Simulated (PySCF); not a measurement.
Si(AsH2)(F)2(Me) (CH5AsF2Si), SMILES C[Si](F)(F)[AsH2].

Geometry optimised at B3LYP-D3(BJ)/def2-SVP. The structure was generated by enumeration, and PubChem lists no compound with its InChIKey, so it may never have been made.

Calculation: PBE/def2-TZVP in PySCF.

Computed frontier levels, gap, dipole moment and polarisability:
```yaml
highest_occupied_level: -6.64 eV
lowest_empty_level: -0.81 eV
orbital_gap: 5.84 eV
dipole_moment: 0.491 e·Å
quadrupole, principal values (traceless, Buckingham form, about the centre of nuclear charge): -2.88, -1.39, 4.27 D·Å
mean_static_polarisability: 69.3 bohr³ (10.27 Å³)
polarisability_principal_values: 59.8, 63.3, 84.7 bohr³
```
